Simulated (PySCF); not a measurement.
Gas-phase reaction: 6 GaF + 2 O3 → 3 Ga2O + 3 F2O

Energies from PySCF (xtb for GFN2), thermal terms from the rigid-rotor harmonic-oscillator model, ideal gas at 1 bar. † marks an energy on the PBE0/def2-TZVP geometry and frequencies; other levels use their own. MP2 freezes the core. All species are closed-shell singlets. Ga: all electrons, no relativistic terms. MP2 isn't extrapolated to the basis-set limit. Strong static correlation: O3.

LDA/def2-TZVP† gives ΔH°(298 K) = 812 kJ.

Q: What do GFN2-xTB, HF/def2-TZVP†, MP2/def2-SVP† give?

A: GFN2-xTB: 984 kJ; HF/def2-TZVP†: 774 kJ; MP2/def2-SVP†: 979 kJ. For scale, ΔH°(298 K) is 812 kJ at this level, 809 kJ at ωB97M-V/def2-TZVP†, and runs from 772 to 984 kJ over the 19 levels computed.
